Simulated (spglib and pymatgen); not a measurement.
**CaHg₃ structure problem**

Here is the system:

```xyz
8
Lattice="3.2690 -6.0043 0.0000 3.2690 6.0043 0.0000 0.0000 0.0000 5.2159" Properties=species:S:1:pos:R:3 pbc="T T T"
Ca     3.2690    -2.0043     1.3040
Ca     3.2690     2.0043     3.9119
Hg     4.9287     0.9786     1.3040
Hg     1.6093    -0.9786     3.9119
Hg     4.9287    -0.9786     3.9119
Hg     1.6093     0.9786     1.3040
Hg     3.2690     4.0148     1.3040
Hg     3.2690    -4.0148     3.9119
```

Q: Reduce this cell to its standard setting and name the space group.

A: Orthorhombic, point group mmm, Pearson symbol oS16; the primitive cell holds 8 atoms. Sites, in one of the equivalent choices of origin:

Space group Cmcm (No. 63); a = 6.5380 Å, b = 12.0086 Å, c = 5.2159 Å, α = 90.00°, β = 90.00°, γ = 90.00°

```tsv
atom	site	symmetry	x	y	z
Ca	4c	m2m	0.0000	0.6669	0.2500
Hg	8g	..m	0.2538	0.4185	0.2500
Hg	4c	m2m	0.0000	0.1657	0.2500
```

Coordinates from mp-1091387 of the Materials Project (computed, not measured). Analysis: spglib and pymatgen, 0.01 Å.
